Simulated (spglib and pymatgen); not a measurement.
## BaSnF4: a form to analyse

```cif
data_Ba2F8Sn2
_chemical_formula_sum 'Ba2 Sn2 F8'
_space_group_name_H-M_alt 'P4/nmm :1'
_space_group_IT_number 129
_space_group_name_Hall 'P 4ab 2ab -1ab'
_cell_length_a 4.33358
_cell_length_b 4.33358
_cell_length_c 11.15427
_cell_angle_alpha 90.000
_cell_angle_beta 90.000
_cell_angle_gamma 90.000
loop_
_space_group_symop_operation_xyz
  'x, y, z'
  '-y+1/2, x+1/2, z'
  '-x, -y, z'
  'y+1/2, -x+1/2, z'
  'x+1/2, -y+1/2, -z'
  '-y, -x, -z'
  '-x+1/2, y+1/2, -z'
  'y, x, -z'
  '-x+1/2, -y+1/2, -z'
  'y, -x, -z'
  'x+1/2, y+1/2, -z'
  '-y, x, -z'
  '-x, y, z'
  'y+1/2, x+1/2, z'
  'x, -y, z'
  '-y+1/2, -x+1/2, z'
loop_
_atom_site_label
_atom_site_type_symbol
_atom_site_symmetry_multiplicity
_atom_site_Wyckoff_symbol
_atom_site_fract_x
_atom_site_fract_y
_atom_site_fract_z
_atom_site_occupancy
Ba1 Ba 2 c 0.50000 0.00000 0.36507 1
Sn1 Sn 2 c 0.00000 0.50000 0.12607 1
F1 F 4 f 0.00000 0.00000 0.18567 1
F2 F 2 b 0.50000 0.50000 0.50000 1
F3 F 2 c 0.00000 0.50000 0.31283 1
```

### Question
List the strongest reflections for Mo Kα radiation (λ = 0.71073 Å).

### Answer
Simulated powder pattern, Mo Kα, λ = 0.71073 Å (kinematic, ideal powder, no thermal factors, no anomalous dispersion; the 30 strongest lines at most, above 1 %, up to 2θ = 45°):

| 2θ (°) | I/Imax (%) | hkl |
|---|---|---|
| 7.31 | 2.4 | (002) |
| 11.92 | 100 | (102) |
| 13.32 | 30 | (110) |
| 14.64 | 14 | (004) |
| 17.29 | 6.7 | (113) |
| 18.88 | 30 | (200) |
| 19.84 | 34 | (114) |
| 22.39 | 39 | (212) |
| 23.97 | 15 | (204) |
| 24.01 | 18 | (106) |
| 26.82 | 10 | (220) |
| 29.44 | 8.7 | (302) |
| 30.06 | 6.9 | (310) |
| 30.69 | 7.2 | (224) |
| 30.72 | 17 | (216) |
| 32.52 | 6.1 | (118) |
| 33.59 | 14 | (314) |
| 35.21 | 9.9 | (322) |
| 35.29 | 3.6 | (208) |
| 36.30 | 4.9 | (306) |
| 38.30 | 3.0 | (400) |
| 38.41 | 3.6 | (1 0 10) |
| 40.25 | 6.4 | (412) |
| 40.32 | 2.4 | (228) |
| 41.21 | 2.8 | (404) |
| 41.23 | 6.4 | (326) |
| 42.64 | 5.0 | (318) |
| 43.03 | 4.0 | (420) |
| 43.13 | 4.8 | (2 1 10) |
| 43.49 | 2.8 | (334) |

Structure: Materials Project mp-1103397, relaxed with DFT. Analysis: spglib and pymatgen, 0.01 Å.
